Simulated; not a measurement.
The pair A = CH4O (SMILES CO) (first 6 atoms), B = AsH3 (SMILES [AsH3]); geometry from B3LYP-D3(BJ)/def2-TZVP.
(charge 0, multiplicity 1):
```xyz
10

C     -0.5817     0.2464    -0.5082
O     -0.4917    -1.0474     0.0715
H     -0.5597     1.0385     0.2485
H     -1.5368     0.2944    -1.0294
H      0.2191     0.4287    -1.2329
H      0.3239    -1.0971     0.5825
As     0.0446    -0.3956     3.2921
H      0.2695     0.0135     4.7435
H     -0.8873    -1.5348     3.6766
H     -1.1069     0.5836     3.1157
```

Cores are frozen in the correlated methods. Filled d and f shells under p-block atoms count as core. MP2 and its Hartree–Fock in aug-cc-pVTZ are density fitted.

Programs: an electronic-structure code (Gaussian orbitals).

The counterpoise-corrected interaction energy is E(AB) − E(A in the pair's basis) − E(B in the pair's basis). Total energies (hartree):

```
level                           AB  A in the pair's basis  B in the pair's basis
-------------------  -------------  ---------------------  ---------------------
HF/aug-cc-pVDZ       -2350.9616866           -115.0616339          -2235.9007280
MP2/aug-cc-pVDZ      -2351.4570914           -115.4222246          -2236.0323766
HF/aug-cc-pVTZ       -2351.0650342           -115.0919174          -2235.9738042
MP2/aug-cc-pVTZ      -2351.6663328           -115.5290557          -2236.1342051
CCSD(T)/aug-cc-pVDZ  -2351.5233064           -115.4560307          -2236.0649960
```

Work out the counterpoise-corrected interaction energy at the basis-set limit: extrapolate the MP2 correlation part as X⁻³, take Hartree–Fock from the larger set, and add the CCSD(T) − MP2 difference of aug-cc-pVDZ.


1. Differences (1 hartree = 627.509 kcal/mol): HF/aug-cc-pVDZ 0.424; MP2/aug-cc-pVDZ -1.563; HF/aug-cc-pVTZ 0.431; MP2/aug-cc-pVTZ -1.928; CCSD(T)/aug-cc-pVDZ -1.431.
2. Correlation parts, MP2 less HF: -1.986 in aug-cc-pVDZ (X = 2), -2.359 in aug-cc-pVTZ (X = 3).
3. Limit (3³·(-2.359) − 2³·(-1.986))/(3³ − 2³) = -2.516; with HF/aug-cc-pVTZ it gives -2.085.
4. CCSD(T) less MP2 in aug-cc-pVDZ: 0.132.
Result: -1.95 kcal/mol, against -1.56 at MP2/aug-cc-pVDZ. It is an estimate of this method's limit, not of the exact value.

The program is a quantum-chemistry and plane-wave code.
